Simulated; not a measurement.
Scan of H2Al, doublet: symmetric bend, bond length relaxed. Scanned: H-Al-H angle. Other coordinates (Al-H bond length) were minimised at B3LYP/def2-TZVP.

Levels: UKS-PBE/cc-pVTZ = unnamed code with unrestricted PBE/cc-pVTZ; UKS-PBE0/cc-pVTZ = unrestricted PBE0/cc-pVTZ; FCI/cc-pVTZ = full CI/cc-pVTZ, frozen core.

Energies relative to the lowest point of each profile, in eV; the last columns give the error against full CI:

| a / ° | UKS-PBE/cc-pVTZ | UKS-PBE0/cc-pVTZ | FCI/cc-pVTZ | UKS-PBE/cc-pVTZ − FCI/cc-pVTZ | UKS-PBE0/cc-pVTZ − FCI/cc-pVTZ |
|---|---|---|---|---|---|
| 170.38 | 0.773 | 0.821 | 0.862 | -0.089 | -0.042 |
| 164.44 | 0.659 | 0.694 | 0.716 | -0.056 | -0.022 |
| 157.94 | 0.514 | 0.537 | 0.549 | -0.035 | -0.011 |
| 148.96 | 0.323 | 0.336 | 0.340 | -0.017 | -0.004 |
| 140.08 | 0.170 | 0.175 | 0.176 | -0.006 | -0.001 |
| 132.73 | 0.077 | 0.079 | 0.078 | -0.001 | 0.001 |
| 124.68 | 0.016 | 0.016 | 0.015 | 0.001 | 0.001 |
| 117.96 | 0.000 | 0.000 | 0.000 | 0.000 | 0.000 |
| 107.91 | 0.040 | 0.043 | 0.046 | -0.006 | -0.002 |
| 99.29 | 0.143 | 0.152 | 0.158 | -0.015 | -0.006 |
| 91.23 | 0.303 | 0.321 | 0.331 | -0.028 | -0.010 |
| 85.46 | 0.460 | 0.486 | 0.500 | -0.040 | -0.014 |
| 74.24 | 0.879 | 0.925 | 0.945 | -0.066 | -0.020 |
| 69.06 | 1.127 | 1.185 | 1.206 | -0.079 | -0.021 |
| 60 | 1.650 | 1.732 | 1.752 | -0.102 | -0.020 |

UKS-PBE/cc-pVTZ is furthest from FCI/cc-pVTZ at 60 (-0.102 eV, below); its mean absolute error over the points is 0.036 eV.

UKS-PBE0/cc-pVTZ is furthest from FCI/cc-pVTZ at 170.38 (-0.042 eV, below); its mean absolute error over the points is 0.012 eV.

The scan ran from 180.0 to 60.0; beyond the range shown the relaxed coordinates jump or full CI changes its symmetry label.
